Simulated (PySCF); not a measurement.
Gas-phase reaction: 6 CHF2 + C6H6 = 3 CF4 + 3 C3H4 (cyclic)

Energies from PySCF, thermal terms from the rigid-rotor harmonic-oscillator model, ideal gas at 1 bar. † marks an energy on the PBE0/def2-TZVP geometry and frequencies; other levels use their own. MP2 freezes the core. 6-31G* has spherical d functions here. Open shells (unrestricted): CHF2 (multiplicity 2); the rest are closed-shell singlets. B3LYP is the form with VWN-RPA correlation. CHF2: computed as isolated molecules; such fragments, hydroxides, amides, oligomers or adducts are transient or little studied in the gas. MP2 isn't extrapolated to the basis-set limit; its ΔH°(298 K) is -650.0 kJ in def2-SVP and -591.6 kJ in def2-TZVPP. The harmonic model lacks anharmonicity and excited electronic states, which grow with temperature; levels with a mode under 35 cm⁻¹ are left out.

ΔH° and ΔS° at 298 K: B3LYP/6-31G* -542 kJ, -291 J/K; BLYP/def2-TZVP† -410 kJ, -292 J/K; HF/def2-TZVP† -240 kJ, -292 J/K; MP2/def2-SVP† -650 kJ, -292 J/K.

Question: With the heat capacities included, give log10 K (1 bar) at 500, 1000, 1600, 2000, 2500 K from B3LYP/6-31G*, BLYP/def2-TZVP†, HF/def2-TZVP†, MP2/def2-SVP†.

Answer: 
```json
[
 {"T (K)": "500", "B3LYP/6-31G*": "41.5", "BLYP/def2-TZVP†": "27.7", "HF/def2-TZVP†": "9.9", "MP2/def2-SVP†": "52.7"},
 {"T (K)": "1000", "B3LYP/6-31G*": "13.5", "BLYP/def2-TZVP†": "6.5", "HF/def2-TZVP†": "-2.4", "MP2/def2-SVP†": "19.1"},
 {"T (K)": "1600", "B3LYP/6-31G*": "3.2", "BLYP/def2-TZVP†": "-1.2", "HF/def2-TZVP†": "-6.7", "MP2/def2-SVP†": "6.6"},
 {"T (K)": "2000", "B3LYP/6-31G*": "-0.2", "BLYP/def2-TZVP†": "-3.7", "HF/def2-TZVP†": "-8.1", "MP2/def2-SVP†": "2.6"},
 {"T (K)": "2500", "B3LYP/6-31G*": "-2.8", "BLYP/def2-TZVP†": "-5.7", "HF/def2-TZVP†": "-9.2", "MP2/def2-SVP†": "-0.7"}
]
```
